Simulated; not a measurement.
One base run on SrTe (Fm-3m, 2 atoms in the cell) and variants with one or two settings moved

```
CELL_PARAMETERS angstrom
      0.00000     3.35583     3.35583
      3.35583     0.00000     3.35583
      3.35583     3.35583     0.00000
ATOMIC_POSITIONS crystal
  Sr 0.00000 0.00000 0.00000
  Te 0.50000 0.50000 0.50000
```

Base run A: PBE0, default PAW files made with PBE, self-consistent single point.

Its settings: basis.ecutwfc = 420 eV; kpoints.mp_grid.grid = 6 6 6; hamiltonian.xc = pbe0; hamiltonian.pseudopotentials = {kind: paw} (the program's default PAW files); scf.occupations.method = gaussian; scf.occupations.width = 0.02 eV.

The starting cell comes from a database of computed structures (which also holds hypothetical and non-ambient phases and stackings), without a prior relaxation at this level. Spin-orbit coupling is off. The program's pressure includes its estimate of the finite-basis (Pulay) stress.

ΔF is the free energy per atom less that of run A. A dash stands where there is no value to compare (another energy zero or no entropy term, no result, no spin, no clean gap, or a mesh too coarse for one). Absolute energies have different zeros for different potentials, functionals, Hubbard and dispersion terms and are not compared across them.

Runs:
- B: hamiltonian.xc: pbe0 → pbesol [PBEsol]
- C: hamiltonian.xc: pbe0 → hse06 [HSE06]
- D: kpoints.mp_grid.grid: 6 6 6 → 3 3 3
- E: scf.convergence.dr2_threshold: default (1e-07 eV) → 0.0001 eV
- F: scf.mixing.algorithm: default (the program chose MSR1) → broyden; scf.mixing.beta: default → 0.3
- G: scf.mixing.algorithm: default (the program chose MSR1) → msr1; scf.mixing.ndim: default → 3
- H: scf.mixing.preconditioner: default (the program chose none) → kerker

```json
[
 {"run": "A", "ΔF (meV/atom)": "0.00", "pressure (GPa)": "-0.27", "gap on the mesh (eV)": "3.146", "k-points": "16"},
 {"run": "B", "ΔF (meV/atom)": "–", "pressure (GPa)": "-1.52", "gap on the mesh (eV)": "1.691", "k-points": "16"},
 {"run": "C", "ΔF (meV/atom)": "–", "pressure (GPa)": "-0.25", "gap on the mesh (eV)": "2.498", "k-points": "16"},
 {"run": "D", "ΔF (meV/atom)": "30.0", "pressure (GPa)": "0.01", "gap on the mesh (eV)": "3.488", "k-points": "4"},
 {"run": "E", "ΔF (meV/atom)": "0.00", "pressure (GPa)": "-0.27", "gap on the mesh (eV)": "3.146", "k-points": "16"},
 {"run": "F", "ΔF (meV/atom)": "0.00", "pressure (GPa)": "-0.27", "gap on the mesh (eV)": "3.146", "k-points": "16"},
 {"run": "G", "ΔF (meV/atom)": "0.00", "pressure (GPa)": "-0.27", "gap on the mesh (eV)": "3.146", "k-points": "16"},
 {"run": "H", "ΔF (meV/atom)": "0.00", "pressure (GPa)": "-0.27", "gap on the mesh (eV)": "3.146", "k-points": "16"}
]
```

Run C against A: The pressure hardly changes (-0.27 to -0.25 GPa) and the gap on the mesh goes from 3.146 to 2.498 eV.

Run D against A: The free energy rises by 30.0 meV/atom, the pressure goes from -0.27 to 0.01 GPa and the gap on the mesh goes from 3.146 to 3.488 eV.

Keys are those of the program.
